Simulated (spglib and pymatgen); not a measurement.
```cif
data_BaO3Pb
_chemical_formula_sum 'Ba1 Pb1 O3'
_space_group_name_H-M_alt 'Pm-3m'
_space_group_IT_number 221
_space_group_name_Hall '-P 4 2 3'
_cell_length_a 4.36222
_cell_length_b 4.36222
_cell_length_c 4.36222
_cell_angle_alpha 90.000
_cell_angle_beta 90.000
_cell_angle_gamma 90.000
loop_
_atom_site_label
_atom_site_type_symbol
_atom_site_symmetry_multiplicity
_atom_site_Wyckoff_symbol
_atom_site_fract_x
_atom_site_fract_y
_atom_site_fract_z
_atom_site_occupancy
Ba1 Ba 1 b 0.50000 0.50000 0.50000 1
Pb1 Pb 1 a 0.00000 0.00000 0.00000 1
O1 O 3 d 0.00000 0.00000 0.50000 1
```

Task: List the strongest reflections for neutron radiation (λ = 1.5401 Å).

Result: Simulated powder pattern, neutron, λ = 1.5401 Å (kinematic, ideal powder, no thermal factors, coherent scattering alone; the 30 strongest lines at most, above 1 %, up to 2θ = 90°):

```
2θ (°)  d (Å)  I/Imax (%)          hkl
------  -----  ----------  -----------
20.34   4.362          36        (100)
28.91   3.085          26        (110)
35.61   2.519          27        (111)
41.35   2.181          93        (200)
46.50   1.951          31        (210)
51.24   1.781          19        (211)
59.91   1.542         100        (220)
63.95   1.454          23  (221)+(300)
67.87   1.379          12        (310)
71.67   1.315          26        (311)
75.40   1.259          49        (222)
79.06   1.210          14        (320)
82.68   1.166          20        (321)
89.84   1.091          31        (400)
```

Structure: Materials Project mp-21280, relaxed with DFT. Analysis: spglib and pymatgen, 0.01 Å.
